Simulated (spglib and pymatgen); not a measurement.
Space group Fm-3m (No. 225); a = b = c = 8.467 Å, α = β = γ = 90.00°

| atom | site | symmetry | x | y | z |
|---|---|---|---|---|---|
| Ba | 8c | -43m | 0.2500 | 0.2500 | 0.2500 |
| Ca | 4a | m-3m | 0.0000 | 0.0000 | 0.0000 |
| Ir | 4b | m-3m | 0.5000 | 0.5000 | 0.5000 |
| O | 24e | 4m.m | 0.0000 | 0.0000 | 0.2692 |

Generate every atomic position in the conventional cell.

40 atoms, in fractional coordinates:

```tsv
atom	x	y	z
Ba	0.2500	0.2500	0.2500
Ba	0.2500	0.2500	0.7500
Ba	0.2500	0.7500	0.2500
Ba	0.2500	0.7500	0.7500
Ba	0.7500	0.2500	0.2500
Ba	0.7500	0.2500	0.7500
Ba	0.7500	0.7500	0.2500
Ba	0.7500	0.7500	0.7500
Ca	0.0000	0.0000	0.0000
Ca	0.0000	0.5000	0.5000
Ca	0.5000	0.0000	0.5000
Ca	0.5000	0.5000	0.0000
Ir	0.0000	0.0000	0.5000
Ir	0.0000	0.5000	0.0000
Ir	0.5000	0.0000	0.0000
Ir	0.5000	0.5000	0.5000
O	0.0000	0.0000	0.2692
O	0.0000	0.0000	0.7308
O	0.0000	0.2308	0.5000
O	0.0000	0.2692	0.0000
O	0.0000	0.5000	0.2308
O	0.0000	0.5000	0.7692
O	0.0000	0.7308	0.0000
O	0.0000	0.7692	0.5000
O	0.2308	0.0000	0.5000
O	0.2308	0.5000	0.0000
O	0.2692	0.0000	0.0000
O	0.2692	0.5000	0.5000
O	0.5000	0.0000	0.2308
O	0.5000	0.0000	0.7692
O	0.5000	0.2308	0.0000
O	0.5000	0.2692	0.5000
O	0.5000	0.5000	0.2692
O	0.5000	0.5000	0.7308
O	0.5000	0.7308	0.5000
O	0.5000	0.7692	0.0000
O	0.7308	0.0000	0.0000
O	0.7308	0.5000	0.5000
O	0.7692	0.0000	0.5000
O	0.7692	0.5000	0.0000
```

The structure is the DFT-relaxed one (GGA, GGA+U or r2SCAN) of Materials Project entry mp-20841. Analysis: spglib and pymatgen, 0.01 Å.
